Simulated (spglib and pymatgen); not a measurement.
# Ni(BW)$_{2}$ in Immm

Space group Immm (No. 71); a = 3.192 Å, b = 4.547 Å, c = 7.066 Å, α = β = γ = 90.00°

| atom | site | symmetry | x | y | z |
|---|---|---|---|---|---|
| Ni | 2a | mmm | 0.0000 | 0.0000 | 0.0000 |
| B | 4h | m2m | 0.0000 | 0.2038 | 0.5000 |
| W | 4j | mm2 | 0.0000 | 0.5000 | 0.2006 |

In the conventional cell, repeated periodically, the W atom at (0.0000, 0.5000, 0.2006) of the first cell is removed; no atom relaxes.

Question: What space group results, and how do the sites split?

Answer: Orthorhombic, point group mm2 (order 4, from 8), Pearson symbol oP9. (No energy is implied.) Sites in one of the equivalent settings:

Space group Pmm2 (No. 25); a = 3.1922 Å, b = 4.5474 Å, c = 7.0663 Å, α = β = γ = 90.00°

| atom | site | symmetry | x | y | z |
|---|---|---|---|---|---|
| Ni | 1a | mm2 | 0.0000 | 0.0000 | 0.0000 |
| B | 2h | m.. | 0.5000 | 0.2962 | 0.0000 |
| W | 1b | mm2 | 0.0000 | 0.5000 | 0.7994 |
| Ni | 1d | mm2 | 0.5000 | 0.5000 | 0.5000 |
| B | 2g | m.. | 0.0000 | 0.2038 | 0.5000 |
| W | 1c | mm2 | 0.5000 | 0.0000 | 0.7006 |
| W | 1c | mm2 | 0.5000 | 0.0000 | 0.2994 |

Coordinates from mp-1070761 of the Materials Project (computed, not measured). Worked out with spglib and pymatgen to 0.01 Å.
